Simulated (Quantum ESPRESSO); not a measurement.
# A self-consistent single point of NaI (Fm-3m, 2 atoms in the cell) with Quantum ESPRESSO

Level of theory: LDA (PZ), GBRV 1.5 ultrasoft (LDA) pseudopotentials (plane waves; Quantum ESPRESSO 7.5).

Input:

```fortran
&CONTROL
   calculation = 'scf'
   outdir = './tmp/'
   pseudo_dir = './'
   verbosity = 'high'
   tprnfor = .true.
   tstress = .true.
/
&SYSTEM
   ibrav = 2
   A = 6.4894100000
   nat = 2
   ntyp = 2
   ecutwfc = 40
   ecutrho = 200
   occupations = 'smearing'
   smearing = 'fermi-dirac'
   degauss = 0.000734986
/
&ELECTRONS
   conv_thr = 1.0d-10
   mixing_beta = 0.4
/
ATOMIC_SPECIES
Na    22.9898  na_lda_v1.5.uspp.F.UPF
I    126.9045  i_lda_v1.uspp.F.UPF
ATOMIC_POSITIONS {angstrom}
Na    0.0000000000    0.0000000000    0.0000000000
I    -3.2447050000    3.2447050000    3.2447050000
K_POINTS {automatic}
7 7 7  0 0 0
```

Output, abridged:

```
     G-vector sticks info
     --------------------
     sticks:   dense  smooth     PW     G-vecs:    dense   smooth      PW
     Sum        1039     835    253                22123    15665    2685

     bravais-lattice index     =            2
     lattice parameter (alat)  =      12.2632  a.u.
     unit-cell volume          =     461.0545 (a.u.)^3
     number of atoms/cell      =            2
     number of atomic types    =            2
     number of electrons       =        16.00
     number of Kohn-Sham states=           12
     kinetic-energy cutoff     =      40.0000  Ry
     charge density cutoff     =     200.0000  Ry
     scf convergence threshold =      1.0E-10
     mixing beta               =       0.4000
     number of iterations used =            8  plain     mixing
     Exchange-correlation= SLA  PZ   NOGX NOGC
                           (   1   1   0   0   0   0   0)

     crystal axes: (cart. coord. in units of alat)
               a(1) = (  -0.500000   0.000000   0.500000 )
               a(2) = (   0.000000   0.500000   0.500000 )
               a(3) = (  -0.500000   0.500000   0.000000 )

     reciprocal axes: (cart. coord. in units 2 pi/alat)
               b(1) = ( -1.000000 -1.000000  1.000000 )
               b(2) = (  1.000000  1.000000  1.000000 )
               b(3) = ( -1.000000  1.000000 -1.000000 )

     ./na_lda_v1.5.uspp.F.UPF
     Pseudo is Ultrasoft, Zval =  9.0
     Using radial grid of  819 points,  5 beta functions with:
     Q(r) pseudized with  8 coefficients,  rinner =    1.250   1.250   1.250
                                                       1.250   1.250

     ./i_lda_v1.uspp.F.UPF
     Pseudo is Ultrasoft + core correction, Zval =  7.0
     Using radial grid of  893 points,  6 beta functions with:
     Q(r) pseudized with  8 coefficients,  rinner =    1.500   1.500   1.500
                                                       1.500   1.500

     atomic species   valence    mass     pseudopotential
     Na                9.00    22.98980     Na( 1.00)
     I                 7.00   126.90450     I ( 1.00)

     48 Sym. Ops., with inversion, found

     point group O_h (m-3m)
     there are 10 classes
   Cartesian axes

     site n.     atom                  positions (alat units)
         1        Na     tau(   1) = (   0.0000000   0.0000000   0.0000000  )
         2        I      tau(   2) = (  -0.5000000   0.5000000   0.5000000  )

   Crystallographic axes

     site n.     atom                  positions (cryst. coord.)
         1        Na     tau(   1) = (  0.0000000  0.0000000  0.0000000  )
         2        I      tau(   2) = (  0.5000000  0.5000000  0.5000000  )

     number of k points=    20  Fermi-Dirac smearing, width (Ry)=  0.0007
                       cart. coord. in units 2pi/alat
        k(    1) = (   0.0000000   0.0000000   0.0000000), wk =   0.0058309
        k(    2) = (  -0.1428571   0.1428571  -0.1428571), wk =   0.0466472
        k(    3) = (  -0.2857143   0.2857143  -0.2857143), wk =   0.0466472
   [... 17 lines left out ...]

     Dense  grid:    22123 G-vectors     FFT dimensions: (  40,  40,  40)

     Smooth grid:    15665 G-vectors     FFT dimensions: (  36,  36,  36)

     Initial potential from superposition of free atoms

     starting charge      15.9944, renormalised to      16.0000

     Self-consistent Calculation

     iteration #  1     ecut=    40.00 Ry     beta= 0.40
     Davidson diagonalization with overlap

---- Real-time Memory Report at c_bands before calling an iterative solver
           111 MiB given to the printing process from OS
            27 MiB allocation reported by mallinfo(arena+hblkhd)
------------------
     ethr =  1.00E-02,  avg # of iterations =  5.7

     Threshold (ethr) on eigenvalues was too large:
     Diagonalizing with lowered threshold

     Davidson diagonalization with overlap

---- Real-time Memory Report at c_bands before calling an iterative solver
           153 MiB given to the printing process from OS
            63 MiB allocation reported by mallinfo(arena+hblkhd)
------------------
     ethr =  1.10E-04,  avg # of iterations =  3.9

     total energy              =    -160.00606945 Ry
     estimated scf accuracy    <       0.01688033 Ry

     iteration #  2     ecut=    40.00 Ry     beta= 0.40
     Davidson diagonalization with overlap

---- Real-time Memory Report at c_bands before calling an iterative solver
           156 MiB given to the printing process from OS
            67 MiB allocation reported by mallinfo(arena+hblkhd)
------------------
     ethr =  1.06E-04,  avg # of iterations =  2.0

     total energy              =    -160.00725062 Ry
     estimated scf accuracy    <       0.00215966 Ry

     iteration #  3     ecut=    40.00 Ry     beta= 0.40
     Davidson diagonalization with overlap

---- Real-time Memory Report at c_bands before calling an iterative solver
           156 MiB given to the printing process from OS
            67 MiB allocation reported by mallinfo(arena+hblkhd)
------------------
     ethr =  1.35E-05,  avg # of iterations =  2.9

     total energy              =    -160.00740759 Ry
     estimated scf accuracy    <       0.00030425 Ry

   [... 4 blocks of this kind left out ...]

     iteration #  8     ecut=    40.00 Ry     beta= 0.40
     Davidson diagonalization with overlap

---- Real-time Memory Report at c_bands before calling an iterative solver
           159 MiB given to the printing process from OS
            70 MiB allocation reported by mallinfo(arena+hblkhd)
------------------
     ethr =  1.69E-11,  avg # of iterations =  3.9

     total energy              =    -160.00742876 Ry
     estimated scf accuracy    <          2.7E-10 Ry

     iteration #  9     ecut=    40.00 Ry     beta= 0.40
     Davidson diagonalization with overlap

---- Real-time Memory Report at c_bands before calling an iterative solver
           159 MiB given to the printing process from OS
            70 MiB allocation reported by mallinfo(arena+hblkhd)
------------------
     ethr =  1.70E-12,  avg # of iterations =  2.5

     End of self-consistent calculation

          k = 0.0000 0.0000 0.0000 (  1989 PWs)   bands (ev):

   -48.4951 -20.9915 -20.9915 -20.9915  -9.6991   1.4097   1.4097   1.4097
     4.7169   9.2331   9.2331   9.2332

     occupation numbers
     1.0000   1.0000   1.0000   1.0000   1.0000   1.0000   1.0000   1.0000
     0.0000   0.0000   0.0000   0.0000

          k =-0.1429 0.1429-0.1429 (  1982 PWs)   bands (ev):

   -48.4951 -20.9925 -20.9916 -20.9916  -9.6452   0.8108   1.3525   1.3525
     5.3836   8.7753   9.4039   9.4039

     occupation numbers
     1.0000   1.0000   1.0000   1.0000   1.0000   1.0000   1.0000   1.0000
     0.0000   0.0000   0.0000   0.0000

   [... 18 blocks of this kind left out ...]

     the Fermi energy is     2.6876 ev

!    total energy              =    -160.00742876 Ry
     estimated scf accuracy    <          6.8E-11 Ry
     smearing contrib. (-TS)   =       0.00000000 Ry
     internal energy E=F+TS    =    -160.00742876 Ry

     The total energy is F=E-TS. E is the sum of the following terms:
     one-electron contribution =     -85.66329793 Ry
     hartree contribution      =      46.88888169 Ry
     xc contribution           =     -61.43312682 Ry
     ewald contribution        =     -59.79988570 Ry

     convergence has been achieved in   9 iterations

     Forces acting on atoms (cartesian axes, Ry/au):

     atom    1 type  1   force =     0.00000000    0.00000000    0.00000000
     atom    2 type  2   force =     0.00000000    0.00000000    0.00000000

     Total force =     0.000000     Total SCF correction =     0.000000

          total   stress  (Ry/bohr**3)                   (kbar)     P=      -17.13
  -0.00011643  -0.00000000  -0.00000000          -17.13       -0.00       -0.00
  -0.00000000  -0.00011643   0.00000000           -0.00      -17.13        0.00
  -0.00000000   0.00000000  -0.00011643           -0.00        0.00      -17.13

   JOB DONE.
```

The run converged in 9 iterations.

The starting cell has typed, rounded lattice constants, without a prior relaxation at this level. Its lattice was rescaled by up to half a per cent.
